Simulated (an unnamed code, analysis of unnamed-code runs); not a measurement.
# CdPdF6 (R-3): does an added hole stay on F?, part 2 of 2

Question: does an added hole stay on the F atom where it is started in CdPdF6 (R-3), and if so, how high is the barrier for a hop to another F site nearby? Model: a cell of 64 host atoms.

unnamed code; plane-wave PAW DFT, PBEsol+U; relaxation of all atoms of a supercell at fixed charge in a uniform background; PAW set soft_1.

So far. Step 2 (The cell without the carrier): The largest displacement from an ideal site is 0.082 Å.

### 3. The hole on the first site

The nearest neighbour or neighbours of the site start displaced and the site's starting moment is changed by the carrier's spin, since a carrier doesn't trap itself in the undistorted lattice.

A.relax/input.yaml

```yaml
crystal:
  lattice:
    - [5.14295563, 2.96928679, 9.57099829]
    - [-5.14295563, 2.96928679, 9.57099829]
    - [0.0, -5.93857367, 9.57099826]
  atoms:
    - { symbol: Cd, position: [0.25071, 0.249477, 0.249419] }
    - { symbol: Pd, position: [-0.000428, 0.00022, -0.000185] }
    - { symbol: F, position: [0.113847, 0.456223, 0.313692] }
    - { symbol: F, position: [0.313801, 0.113372, 0.456638] }
    - { symbol: F, position: [0.043819, 0.185729, 0.385682] }
    - { symbol: F, position: [0.185716, 0.387034, 0.042998] }
    - { symbol: F, position: [0.387013, 0.04328, 0.185006] }
    - { symbol: F, position: [0.456755, 0.314549, 0.112298] }
    - { symbol: Cd, position: [0.249388, 0.249889, 0.7501] }
    - { symbol: Pd, position: [0.000236, 0.000184, 0.499264] }
    - { symbol: F, position: [0.112176, 0.456293, 0.814611] }
    - { symbol: F, position: [0.314988, 0.113092, 0.955612] }
    - { symbol: F, position: [0.0425, 0.186047, 0.887436] }
    - { symbol: F, position: [0.185809, 0.386857, 0.542942] }
    - { symbol: F, position: [0.38691, 0.043559, 0.685271] }
    - { symbol: F, position: [0.455708, 0.314786, 0.612976] }
    - { symbol: Cd, position: [0.250108, 0.7498, 0.249612] }
    - { symbol: Pd, position: [-0.000223, 0.49982, 7.3e-05] }
    - { symbol: F, position: [0.112984, 0.95625, 0.313976] }
    - { symbol: F, position: [0.314023, 0.613514, 0.456303] }
    - { symbol: F, position: [0.043579, 0.685187, 0.386652] }
    - { symbol: F, position: [0.184906, 0.887314, 0.043642] }
    - { symbol: F, position: [0.387152, 0.54344, 0.185051] }
    - { symbol: F, position: [0.456631, 0.814395, 0.112243] }
    - { symbol: Cd, position: [0.249175, 0.750167, 0.750171] }
    - { symbol: Pd, position: [0.000373, 0.49955, 0.4994] }
    - { symbol: F, position: [0.113242, 0.957159, 0.813896] }
    - { symbol: F, position: [0.314435, 0.613429, 0.95606] }
    - { symbol: F, position: [0.043143, 0.685536, 0.88638] }
    - { symbol: F, position: [0.18578, 0.887092, 0.542827] }
    - { symbol: F, position: [0.386698, 0.543838, 0.685094] }
    - { symbol: F, position: [0.455957, 0.814593, 0.612949] }
    - { symbol: Cd, position: [0.749605, 0.249965, 0.249814] }
    - { symbol: Pd, position: [0.500411, -0.000297, -0.0006] }
    - { symbol: F, position: [0.612474, 0.456631, 0.314187] }
    - { symbol: F, position: [0.814552, 0.113229, 0.455907] }
    - { symbol: F, position: [0.543234, 0.185559, 0.386572] }
    - { symbol: F, position: [0.685859, 0.386972, 0.042687] }
    - { symbol: F, position: [0.885828, 0.04325, 0.185779] }
    - { symbol: F, position: [0.956202, 0.314248, 0.113682] }
    - { symbol: Cd, position: [0.749968, 0.250456, 0.749277] }
    - { symbol: Pd, position: [0.499605, 1.0e-06, 0.499869] }
    - { symbol: F, position: [0.613106, 0.456869, 0.813747] }
    - { symbol: F, position: [0.814283, 0.113205, 0.955976] }
    - { symbol: F, position: [0.544094, 0.185129, 0.88648] }
    - { symbol: F, position: [0.685318, 0.38676, 0.543058] }
    - { symbol: F, position: [0.887569, 0.043904, 0.6846] }
    - { symbol: F, position: [0.957133, 0.313863, 0.612225] }
    - { symbol: Cd, position: [0.769235, 0.754909, 0.237765] }
    - { symbol: Pd, position: [0.500141, 0.500205, -0.000621] }
    - { symbol: F, position: [0.612305, 0.956557, 0.314281] }
    - { symbol: F, position: [0.814853, 0.612467, 0.45588] }
    - { symbol: F, position: [0.543654, 0.685402, 0.386198], spin: 1.0 }
    - { symbol: F, position: [0.685778, 0.886414, 0.043211] }
    - { symbol: F, position: [0.887219, 0.543557, 0.185365] }
    - { symbol: F, position: [0.956709, 0.814435, 0.111961] }
    - { symbol: Cd, position: [0.750829, 0.749424, 0.749415] }
    - { symbol: Pd, position: [0.496497, 0.479841, 0.510887] }
    - { symbol: F, position: [0.613896, 0.955964, 0.814006] }
    - { symbol: F, position: [0.814054, 0.612658, 0.956967] }
    - { symbol: F, position: [0.543669, 0.685685, 0.886431] }
    - { symbol: F, position: [0.685189, 0.886708, 0.543264] }
    - { symbol: F, position: [0.886811, 0.543155, 0.68497] }
    - { symbol: F, position: [0.956576, 0.814669, 0.612702] }
total_charge: 1
basis:
  ecutwfc: 420
  xc_grid: 2
hamiltonian:
  xc: pbesol
  hubbard:
    sites: [{ species: F, l: p, u_eff: 6.0 }]
    projectors: ortho-atomic
  pseudopotentials: { kind: paw, paw: { folder: soft_1 }, xc_functional: pbe }
kpoints:
  mp_grid: { grid: [1, 1, 1] }
magnetization:
  spin_polarized: true
  initial_magnetization: 1
  spin_locking: { lock_magnetization: hard }
scf:
  occupations: { method: fermi_dirac, width: 0.01 }
  max_iter: 120
  lower_state_search: "off"
output:
  forces: true
relax:
  f_tol: 0.015
  max_steps: 70
  escape_saddle: false
checkpoint:
  write: "../A.relax.run"
  compress: false
  write_wavefunctions: true
  write_every: 100000
```

Started as:

```console
$ dft run input.yaml --threads 8 --pin off --max-ram 17899MiB --backend cpu --events-out ev --progress --plain --runs-dir out
```

Numbers of over 12 decimals in the logs are rounded to 6 here.

Log:

```text
[...]
Crystal: 64 atoms, lattice volume = 876.947 Å³
Basis set: ecut = 420 eV, 17101 PW (Γ), exchange–correlation on 160×160×160 points (8 copies of the dense FFT grid, shifted against one another)
Bands: 384, of which v1, the nominal top of the filled ones, is band 320 counted from 1 (319 counted from 0)
Symmetry: 1 space group operations
[...]
k-points: 1
[...]
Starting moments: Σ|m| = 1 μB on 1 of 64 sites
[...]
SCF iter   1: F=—  HF=-159137.427620 eV  |F-HF|=—  |Δ(HF+E_count)|=         —  Δρ=7.67e-2 (↑7.62e-2 ↓7.67e-2)  dr2=2.19e2  dr2_m=7.69e-1  M=1.000 μB ∫|m|=1.251 μB  β_m=0.30  ethr=3.10e-3  ⟨swp⟩=6.0  Hψ=2936  notcnv=0
[...]
spin=Collinear: Resta preconditioning applied to the charge; magnetization (m = ρ↑ − ρ↓) channel mixes plain (no charge-response kernel on spin).
SCF iter   2: F=—  HF=-159092.525738 eV  |F-HF|=—  |Δ(HF+E_count)|=    4.49e1  Δρ=4.57e-2 (↑4.47e-2 ↓4.57e-2)  dr2=7.53e1  dr2_m=6.56e-1  M=1.000 μB ∫|m|=1.285 μB  β_m=0.49  ethr=3.10e-3  ⟨swp⟩=3.0  Hψ=1544  notcnv=0  defer=118
[...]
SCF iter  32: F=-159072.669321 eV  HF=-159072.669322 eV  |F-HF|=7.88e-8  |Δ(HF+E_count)|=   4.09e-8  Δρ=3.53e-6 (↑2.12e-6 ↓3.53e-6)  dr2=1.18e-7  dr2_m=3.32e-8  M=1.000 μB ∫|m|=1.050 μB  ethr=5.01e-11  ⟨swp⟩=1.0  Hψ=1879  notcnv=0
SCF 1 converged in 32 iterations: F = -159072.669321 eV  dr2 = 1.18e-7
[...]
relax step   1: F+E_penalty+E_count = -159072.66932150 eV  Δ(F+E_penalty+E_count) = +0.000e0 eV  max|allowed force component| = 8.320e0 eV/Å  Δτ_max = 0.0000 Å  (32 SCF iters, dr2 threshold 5.63e-6 eV, accepted)
[...]
relax step   2: F+E_penalty+E_count = -159073.92862721 eV  Δ(F+E_penalty+E_count) = -1.259e0 eV  max|allowed force component| = 1.927e0 eV/Å  Δτ_max = 0.1965 Å  (10 SCF iters, dr2 threshold 1.00e-4 eV, accepted)
relax step   3: F+E_penalty+E_count = -159074.07228738 eV  Δ(F+E_penalty+E_count) = -1.437e-1 eV  max|allowed force component| = 1.454e-1 eV/Å  Δτ_max = 0.0775 Å  (8 SCF iters, dr2 threshold 1.00e-4 eV, accepted)
relax step   4: F+E_penalty+E_count = -159074.08395393 eV  Δ(F+E_penalty+E_count) = -1.167e-2 eV  max|allowed force component| = 3.874e-3 eV/Å  Δτ_max = 0.0192 Å  (10 SCF iters, dr2 threshold 1.32e-6 eV, accepted)
[...]
SCF iter   4: F=-159074.083954 eV  HF=-159074.083954 eV  |F-HF|=5.90e-8  |Δ(HF+E_count)|=   8.13e-8  Δρ=1.58e-6 (↑6.36e-7 ↓1.58e-6)  dr2=7.00e-8  dr2_m=3.00e-9  M=1.000 μB ∫|m|=1.046 μB  ethr=1.56e-11  ⟨swp⟩=2.0  Hψ=1852  notcnv=0
SCF 5 converged in 4 iterations: F = -159074.083954 eV  dr2 = 7.00e-8
relax step   5: F+E_penalty+E_count = -159074.08395395 eV  Δ(F+E_penalty+E_count) = -1.723e-8 eV  max|allowed force component| = 3.878e-3 eV/Å  Δτ_max = 0.0000 Å  (4 SCF iters, accepted)
NSCF: frozen V_eff on 1 k-points
[...]
SCF converged after 4 iterations
Magnetization: 1.0000 μB (320.0000 up, 319.0000 down)
Absolute magnetization: 1.0470 μB (∫|ρ↑−ρ↓|, with the PAW one-centre terms)
[...]
Per-site moments (μB) at R_I (Å): [(0.0043537, 0.903778), (0.064995, 0.780011), (0.00652241, 0.780053), [... 61 left out ...]
Free energy (F): -159074.083954 eV
[...]
Internal energy: -159074.064756 eV  (E = F + TS)
E sigma→0 (E₀):  -159074.074355 eV
Entropy (-TS):   -0.019198 eV (-0.300 meV/atom)
Fermi energy:    2.153662 (↑ 3.294575, ↓ 2.153662) eV
[...]
--- Forces (eV/Å), atoms counted from 1 ---
  atom   1  Cd     0.00012334     0.00033834    -0.00110722
  atom   2  Pd     0.00055831     0.00141840     0.00067020
  [... 13 atoms left out ...]
  atom  16  F      0.00052638     0.00090056     0.00166482
  [... 3 atoms left out ...]
  atom  20  F     -0.00000870    -0.00014017     0.00001608
  [... 4 atoms left out ...]
  atom  25  Cd     0.00118146     0.00029721     0.00041270
  [... 4 atoms left out ...]
  atom  30  F      0.00075210     0.00056281    -0.00000721
  atom  31  F      0.00097173     0.00070376    -0.00259632
  atom  32  F      0.00031608     0.00232666     0.00110713
  [... 2 atoms left out ...]
  atom  35  F     -0.00190983    -0.00037023     0.00217979
  [... 10 atoms left out ...]
  atom  46  F     -0.00175536     0.00123844    -0.00067003
  [... 6 atoms left out ...]
  atom  53  F     -0.00080961    -0.00058189    -0.00091513
  [... 4 atoms left out ...]
  atom  58  Pd    -0.00180200    -0.00123712     0.00029373
  [... 6 atoms left out ...]
  max |Σ_I F_I| component: 2.52e-5 eV/Å
--- Band table (eV) ---
[...]
Occupation matrices written to <dir>
--- Relaxed structure (5 steps of the walk, 5 accepted, 0 SCFs on fresh bases) ---
  F+E_penalty+E_count = -159074.08395395 eV   max|allowed force component| = 3.878e-3 eV/Å
  atoms:
    - { symbol: Cd, position: [0.250150, 0.249701, 0.249664] }
    - { symbol: Pd, position: [0.000339, -0.000265, -0.000477] }
    [... 13 atoms left out ...]
    - { symbol: F, position: [0.456381, 0.314865, 0.612630] }
    [... 3 atoms left out ...]
    - { symbol: F, position: [0.315431, 0.612885, 0.455727] }
    [... 4 atoms left out ...]
    - { symbol: Cd, position: [0.250099, 0.749806, 0.749525] }
    [... 4 atoms left out ...]
    - { symbol: F, position: [0.185048, 0.886799, 0.543282] }
    - { symbol: F, position: [0.387342, 0.543549, 0.684425] }
    - { symbol: F, position: [0.456266, 0.814909, 0.612847] }
    [... 2 atoms left out ...]
    - { symbol: F, position: [0.613313, 0.455839, 0.314684] }
    [... 10 atoms left out ...]
    - { symbol: F, position: [0.685225, 0.386433, 0.543438] }
    [... 6 atoms left out ...]
    - { symbol: F, position: [0.544282, 0.684485, 0.386505] }
    [... 4 atoms left out ...]
    - { symbol: Pd, position: [0.500342, 0.499674, 0.499560] }
    [... 6 atoms left out ...]
```

Elapsed: 70 s, on 8 threads of Arm Neoverse V2, shared host; peak memory 2.3 GiB.

The steps of the relaxation:

| step | energy less that of the first step (eV) | largest force component (eV/Å) |
| --- | --- | --- |
| 1 | 0.0000 | 8.3199 |
| 2 | -1.2593 | 1.9272 |
| 3 | -1.4030 | 0.1454 |
| 4 | -1.4146 | 0.0039 |
| 5 | -1.4146 | 0.0039 |

The atoms that moved most (Å):

| atom | dx | dy | dz | length |
| --- | --- | --- | --- | --- |
| Pd58 | -0.082 | 0.138 | 0.118 | 0.199 |
| Cd49 | -0.069 | -0.141 | -0.117 | 0.196 |
| F13 | 0.014 | 0.006 | -0.007 | 0.017 |
| F39 | 0.006 | 0.013 | 0.003 | 0.015 |
| F4 | 0.010 | 0.008 | 0.002 | 0.013 |
| F11 | 0.007 | 0.004 | 0.010 | 0.013 |
| F60 | 0.006 | 0.011 | 0.002 | 0.012 |
| F20 | 0.010 | 0.006 | 0.002 | 0.012 |

The moves above count from the input, in which the site's nearest neighbours were already displaced; the distances below compare with the cell without the carrier.

Distances from F53 without and with the hole:

| atom | without (Å) | with (Å) |
| --- | --- | --- |
| Pd58 | 1.90 | 1.89 |
| Cd49 | 2.19 | 2.19 |
| F31 | 2.66 | 2.65 |
| F46 | 2.66 | 2.66 |

The largest changes of the moments are 0.07 μB on Pd42, 0.07 μB on Pd58 and 0.07 μB on Pd50. The carrier did not stay on the chosen site.

### 4. Results

```
carrier trapped on the chosen site     : no
size of the moment change on that site : 0.01 μB
```

What this shows: With PBEsol+U (6 eV) (F p 6.0 eV) the hole does not stay on the chosen F atom: it is spread over about 21 atoms in effect, so no hop between such sites was computed. The search for lower electronic states was switched off. Another U, a hybrid or another start may give another answer. Keep in mind: sampling at the zone centre alone can move energies of charged and open-shell states by tenths of an eV or more in cells of this size; gap and trapping depend on the U chosen (F p 6.0 eV); spin–orbit coupling, which can matter with heavy atoms, is left out.

[Logs are printed without paths, hosts, clocks, repeated set-up lines and the standing remarks that a program may print on its own settings, such as how far it seeks lower states.]

[Hosts, paths, dates, database ids (printed as entryN), source tags and the programs' standing remarks are cut or masked in the printed files.]
